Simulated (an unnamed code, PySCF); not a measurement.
Ligand exchange on a metal centre used in film growth or etching (Ta F-CH3). All species are isolated molecules in the gas phase.

Quantity: redistribution energy (mixed species minus the weighted end members), in eV.

Level 1: PBE-D3(BJ)/def2-TZVP // PBE-D3(BJ)/def2-SVP (PySCF)
Level 2: PBE/6-31G* (LANL2DZ on Ta) // PBE-D3(BJ)/def2-SVP (PySCF)
Level 3: frozen-core MP2/6-31G* (LANL2DZ on Ta) // PBE-D3(BJ)/def2-SVP (PySCF)
Level 4: HF/def2-TZVPP // PBE-D3(BJ)/def2-SVP (unnamed code)

```
species                                   level 1  level 2  level 3  level 4
----------------------------------------  -------  -------  -------  -------
3 of 5 F replaced by CH3: [Ta(F)2(CH3)3]   -0.200   -0.333   -0.221   -0.250
1 of 5 F replaced by CH3: [Ta(F)4(CH3)]    -0.342    -0.45   -0.397   -0.432
4 of 5 F replaced by CH3: [Ta(F)(CH3)4]    -0.100   -0.182   -0.135   -0.140
```
